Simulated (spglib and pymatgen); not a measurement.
```cif
data_C4Fe8Si4Tb4
_chemical_formula_sum 'Tb4 Fe8 Si4 C4'
_space_group_name_H-M_alt 'Cmcm'
_space_group_IT_number 63
_space_group_name_Hall '-C 2c 2'
_cell_length_a 3.77923
_cell_length_b 10.44808
_cell_length_c 6.73679
_cell_angle_alpha 90.000
_cell_angle_beta 90.000
_cell_angle_gamma 90.000
loop_
_atom_site_label
_atom_site_type_symbol
_atom_site_symmetry_multiplicity
_atom_site_Wyckoff_symbol
_atom_site_fract_x
_atom_site_fract_y
_atom_site_fract_z
_atom_site_occupancy
Tb1 Tb 4 c 0.00000 0.55156 0.25000 1
Fe1 Fe 8 f 0.00000 0.16541 0.56330 1
Si1 Si 4 c 0.00000 0.27077 0.25000 1
C1 C 4 a 0.00000 0.00000 0.00000 1
```

Question: How many optical modes are there at Γ, of which symmetry, and which show in IR and Raman spectra?

Answer: Point group mmm, 10 atoms in the primitive cell, 30 modes. Γ = 4Ag + 3B1g + B2g + 4B3g + 2Au + 6B1u + 6B2u + 4B3u. Acoustic: B1u + B2u + B3u. IR active: 5B1u + 5B2u + 3B3u. Raman active: 4Ag + 3B1g + B2g + 4B3g. Silent: 2Au. (Labels as in phonopy's character tables, standard setting.)

The structure is the DFT-relaxed one (GGA, GGA+U or r2SCAN) of Materials Project entry mp-1205543. Analysis: spglib and pymatgen, 0.01 Å.
